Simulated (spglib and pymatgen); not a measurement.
```cif
data_Dy4Eu12Sb12
_chemical_formula_sum 'Eu12 Dy4 Sb12'
_space_group_name_H-M_alt 'Cc'
_space_group_IT_number 9
_space_group_name_Hall 'C -2yc'
_cell_length_a 9.60756
_cell_length_b 13.48844
_cell_length_c 8.34160
_cell_angle_alpha 90.000
_cell_angle_beta 124.953
_cell_angle_gamma 90.000
loop_
_atom_site_label
_atom_site_type_symbol
_atom_site_symmetry_multiplicity
_atom_site_Wyckoff_symbol
_atom_site_fract_x
_atom_site_fract_y
_atom_site_fract_z
_atom_site_occupancy
Eu1 Eu 4 a 0.18161 0.17987 0.00678 1
Eu2 Eu 4 a 0.49474 0.00057 0.85192 1
Eu3 Eu 4 a 0.39529 0.24779 0.64084 1
Dy1 Dy 4 a 0.42929 0.42816 0.00134 1
Sb1 Sb 4 a 0.25812 0.38349 0.25119 1
Sb2 Sb 4 a 0.17169 0.05866 0.36702 1
Sb3 Sb 4 a 0.06926 0.69080 0.13088 1
```

Q: Which lines does a powder of this crystal give with Cu Kα radiation (λ = 1.54184 Å)?

A: Simulated powder pattern, Cu Kα, λ = 1.54184 Å (kinematic, ideal powder, no thermal factors, no anomalous dispersion; the 30 strongest lines at most, above 1 %, up to 2θ = 90°):

```csv
2θ (°),I/Imax (%),hkl
29.29,96,(022)
29.38,84,(-3 1 1)
29.39,100,(131)
29.42,99,(-3 1 2)
29.44,82,(-1 3 2)
29.54,87,(041)
34.72,30,(112)
34.78,27,(-1 1 3)
34.80,36,(221)
34.82,29,(310)
34.90,32,(-2 2 3)
34.94,37,(-3 1 3)
35.00,30,(-3 3 1)
35.04,55,(-3 3 2)+(240)
35.09,29,(-2 4 2)
35.16,37,(150)
35.18,29,(-1 5 1)
46.03,17,(222)
46.15,19,(-2 2 4)
46.41,18,(-4 4 2)
46.52,15,(260)
46.56,16,(-2 6 2)
47.97,12,(113)
48.35,16,(-4 4 1)+(-1 5 3)
59.22,20,(-1 5 4)+(-6 0 2)
59.32,14,(-6 2 3)+(-6 0 4)
59.49,14,(-1 7 3)
60.97,15,(262)
61.05,15,(-6 2 4)
67.92,17,(-4 8 2)
```

Structure: Materials Project mp-1225434, relaxed with DFT. Worked out with spglib and pymatgen to 0.01 Å.
